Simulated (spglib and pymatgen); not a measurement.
A powder of CeAl3Cu is tetragonal.

Simulated powder pattern, Cu Kα1, λ = 1.54056 Å (kinematic, ideal powder, no thermal factors, no anomalous dispersion; the 18 strongest lines at most, above 1 %, up to 2θ = 90°):

```tsv
2θ (°)	I/Imax (%)
16.68	29
22.62	38
29.87	53
32.97	100
34.40	90
42.75	51
46.19	9.2
47.88	38
48.90	10
55.02	45
60.75	16
62.06	16
66.11	28
70.38	8.6
72.09	9.8
72.92	20
86.48	10
87.60	12
```

Task: Index the lines and give the lattice centring and cell parameters.

Result: Centring I, a = 4.227 Å, b = 4.227 Å, c = 10.624 Å, α = 90.00°, β = 90.00°, γ = 90.00°. Lines: 16.68° (002), 22.62° (101), 29.87° (110), 32.97° (103), 34.40° (112), 42.75° (200), 46.19° (202), 47.88° (105), 48.90° (211), 55.02° (213), 60.75° (116), 62.06° (220), 66.11° (215), 70.38° (310), 72.09° (303), 72.92° (312), 86.48° (208), 87.60° (323). The structure behind the pattern has space group I4mm (No. 107); the lines alone need not fix it.

Coordinates from mp-1069443 of the Materials Project (computed, not measured). Analysis: spglib and pymatgen, 0.01 Å.
